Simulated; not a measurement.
Input for the program: U-BLYP/def2-TZVPP on HMoO (SMILES [OH][Mo]), 2S+1 = 2, a spin state set in the input, which need not be the lowest. Elements past Kr take the def2 small-core potentials; no spin–orbit coupling.

Input for the program:
```yaml
crystal:
  periodic: [false, false, false]
  atoms:
    - {symbol: Mo, position_ang: [-0.96298918, -0.68228835, -0.83717453]}
    - {symbol: O, position_ang: [0.41940359, -0.10641806, 0.28400562]}
    - {symbol: H, position_ang: [0.51041687, 0.83607801, 0.48284929]}
basis:
  gaussian:
    orbitals: def2-TZVPP
hamiltonian:
  xc: {name: BLYP}
magnetization: {spin_polarized: true, initial_magnetization: 1}
```

Q: What total energy does the run end on?

A: -143.9294 hartree. Its determinant has ⟨S²⟩ = 2.39, a mixture of spin states.

Q: How many basis functions does it have, and what does it roughly cost on one machine?

A: 101 functions; around 21 core-seconds (rough).
